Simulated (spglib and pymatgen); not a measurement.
NiP: one structure

NiP: orthorhombic, a = 10.1043 Å, b = 5.8895 Å, c = 4.9330 Å, α = 90.00°, β = 90.00°, γ = 90.00°.

Task: Give the spacings of the planes (1 -1 2) and (201) and the angle between them.

Result: d(1 -1 2) = 2.219 Å, d(201) = 3.530 Å, angle between normals 37.1°; both lie in the zone [-1 3 2].

Task: Compute d for (-2 3 0) and (0 -2 3) and their interplanar angle.

Result: d(-2 3 0) = 1.830 Å, d(0 -2 3) = 1.436 Å, angle between normals 117.0°; both lie in the zone [964].

Task: Compute d for (-1 3 1) and (132) and their interplanar angle.

Result: d(-1 3 1) = 1.795 Å, d(132) = 1.519 Å, angle between normals 25.2°; both lie in the zone [1 1 -2].

The structure is the DFT-relaxed one (GGA, GGA+U or r2SCAN) of Materials Project entry mp-1102036. Worked out with spglib and pymatgen to 0.01 Å.
